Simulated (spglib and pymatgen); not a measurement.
```cif
data_Mg16Pd16Yb64
_chemical_formula_sum 'Yb64 Mg16 Pd16'
_space_group_name_H-M_alt 'F-43m'
_space_group_IT_number 216
_space_group_name_Hall 'F -4 2 3'
_cell_length_a 14.32026
_cell_length_b 14.32026
_cell_length_c 14.32026
_cell_angle_alpha 90.000
_cell_angle_beta 90.000
_cell_angle_gamma 90.000
loop_
_atom_site_label
_atom_site_type_symbol
_atom_site_symmetry_multiplicity
_atom_site_Wyckoff_symbol
_atom_site_fract_x
_atom_site_fract_y
_atom_site_fract_z
_atom_site_occupancy
Yb1 Yb 24 f 0.00000 0.00000 0.30566 1
Yb2 Yb 24 g 0.25000 0.25000 0.55835 1
Yb3 Yb 16 e 0.09355 0.09355 0.09355 1
Mg1 Mg 16 e 0.32821 0.32821 0.32821 1
Pd1 Pd 16 e 0.88979 0.88979 0.88979 1
```

Q: What layers does a cut along (111) meet, and what is the surface unit cell?

A: Surface mesh 10.126 Å × 10.126 Å, angle 120.0°, area 88.80 Å². The stacking repeats (up to a lateral shift) every 8.268 Å. Layers (atoms within 0.1 Å grouped), per mesh:

```json
[
 {"layer": "1", "height (Å)": "0.02", "atoms": "Pd Mg3", "gap to next (Å)": "0.19"},
 {"layer": "2", "height (Å)": "0.21", "atoms": "Yb3", "gap to next (Å)": "1.75"},
 {"layer": "3", "height (Å)": "1.96", "atoms": "Yb3", "gap to next (Å)": "0.65"},
 {"layer": "4", "height (Å)": "2.61", "atoms": "Mg", "gap to next (Å)": "0.61"},
 {"layer": "5", "height (Å)": "3.22", "atoms": "Yb3", "gap to next (Å)": "0.43"},
 {"layer": "6", "height (Å)": "3.64", "atoms": "Pd3", "gap to next (Å)": "1.41"},
 {"layer": "7", "height (Å)": "5.05", "atoms": "Yb", "gap to next (Å)": "0.21"},
 {"layer": "8", "height (Å)": "5.26", "atoms": "Yb3", "gap to next (Å)": "1.12"},
 {"layer": "9", "height (Å)": "6.39", "atoms": "Yb3", "gap to next (Å)": "1.90"}
]
```

Coordinates from mp-866208 of the Materials Project (computed, not measured). Analysis: spglib and pymatgen, 0.01 Å.
